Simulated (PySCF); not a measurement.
Gas-phase reaction: CuH + Br₂ = CuBr + HBr

Computed with PySCF and rigid-rotor harmonic-oscillator thermochemistry at 1 bar. † marks an energy on the PBE0/def2-TZVP geometry and frequencies; other levels use their own. CCSD(T) freezes the core. 6-31G* has spherical d functions here. All species are closed-shell singlets. B3LYP is the form with VWN-RPA correlation. Br, Cu: all electrons, no relativistic terms. CCSD(T) isn't extrapolated to the basis-set limit; its ΔH°(298 K) is -272.0 kJ in def2-SVP and -247.1 kJ in def2-TZVPP. The harmonic model lacks anharmonicity and excited electronic states, which grow with temperature; levels with a mode under 35 cm⁻¹ are left out. Warning, large T1 diagnostic: CuBr, CuH (CCSD(T)/def2-SVP†, CCSD(T)/def2-TZVPP†).

ΔH° and ΔS° at 298 K: B3LYP/6-31G* -254 kJ, 4 J/K; CCSD(T)/def2-SVP† -272 kJ, 6 J/K; CCSD(T)/def2-TZVPP† -247 kJ, 6 J/K.

**Question.** With the heat capacities included, give log10 K (1 bar) at 800, 1000, 1200, 1600, 1800 K from B3LYP/6-31G*, CCSD(T)/def2-SVP†, CCSD(T)/def2-TZVPP†.

**Answer.** 
| T (K) | B3LYP/6-31G* | CCSD(T)/def2-SVP† | CCSD(T)/def2-TZVPP† |
|---|---|---|---|
| 800 | 16.8 | 18.1 | 16.4 |
| 1000 | 13.5 | 14.5 | 13.2 |
| 1200 | 11.2 | 12.1 | 11.0 |
| 1600 | 8.5 | 9.1 | 8.3 |
| 1800 | 7.5 | 8.1 | 7.4 |
